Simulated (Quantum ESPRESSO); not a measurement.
## Rb₃TlBr₆: field gradients at the nuclei

```
CELL_PARAMETERS angstrom
      0.00000     5.93574     5.93574
      5.93574     0.00000     5.93574
      5.93574     5.93574     0.00000
ATOMIC_POSITIONS crystal
  Rb 0.75000 0.75000 0.75000
  Rb 0.25000 0.25000 0.25000
  Rb 0.50000 0.50000 0.50000
  Tl 0.00000 0.00000 0.00000
  Br 0.76878 0.23122 0.23122
  Br 0.23122 0.76878 0.76878
  Br 0.23122 0.76878 0.23122
  Br 0.76878 0.23122 0.76878
  Br 0.23122 0.23122 0.76878
  Br 0.76878 0.76878 0.23122
```
The cell comes from the Materials Project (a computed structure). It is Rb3TlBr6 in Fm-3m; whether this form has been observed was not checked. Stability against distortions was not tested.

Principal values are ordered |Vxx| ≤ |Vyy| ≤ |Vzz|, η = (Vxx − Vyy)/Vzz, and C_Q = eQVzz/h is given by its size. Cores are frozen. Against all-electron runs on small test molecules, this scheme's |Vzz| missed by −5 % on Br.

Quadrupole moments taken as inputs (sizes, barn, from the tables of PySCF and pymatgen): ⁸⁵Rb 0.276, ⁷⁹Br 0.313.

### Question
What do the calculations give at each independent site (field gradients by PBE PAW (JTH datasets; density from pw.x of a modified build of Quantum ESPRESSO, gradients reconstructed from it by a script), 20 Ha, k-mesh 4×4×4 through Γ)?

### Answer
```csv
site,site symmetry,Vzz (10²¹ V/m²),η_Q,∣C_Q∣ (MHz)
"Rb1 (atoms 1, 2)",-43m,0,–,0 (⁸⁵Rb)
Rb2 (atom 3),m-3m,0,–,0 (⁸⁵Rb)
Tl (atom 4),m-3m,0,–,–
"Br (atoms 5, 6, 7, 8, 9, 10)",4mm,26.54,0.00,201 (⁷⁹Br)
```
